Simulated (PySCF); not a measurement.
Gas-phase reaction: C2F5 = 3 F + 2 CF

Energies from PySCF, thermal terms from the rigid-rotor harmonic-oscillator model, ideal gas at 1 bar. † marks an energy on the PBE0/def2-TZVP geometry and frequencies. MP2 and CCSD(T) freeze the core. Open shells (unrestricted): C2F5 (multiplicity 2), F (multiplicity 2), CF (multiplicity 2). Spin-orbit splitting is ignored; it lowers the true energy and changes the entropy of F, CF. C2F5: computed as isolated molecules; such fragments, hydroxides, amides, oligomers or adducts are transient or little studied in the gas. MP2 isn't extrapolated to the basis-set limit. CCSD(T) isn't extrapolated to the basis-set limit.

CCSD(T)/def2-SVP† gives ΔH°(298 K) = 1563 kJ.

Q: What do LDA/def2-TZVP†, BLYP/def2-TZVP†, MP2/def2-TZVPP† give?

A: LDA/def2-TZVP†: 2075 kJ; BLYP/def2-TZVP†: 1594 kJ; MP2/def2-TZVPP†: 1697 kJ. For scale, ΔH°(298 K) is 1563 kJ at this level, 1633 kJ at ωB97M-V/def2-TZVP†, and runs from 1110 to 2075 kJ over the 18 levels computed.
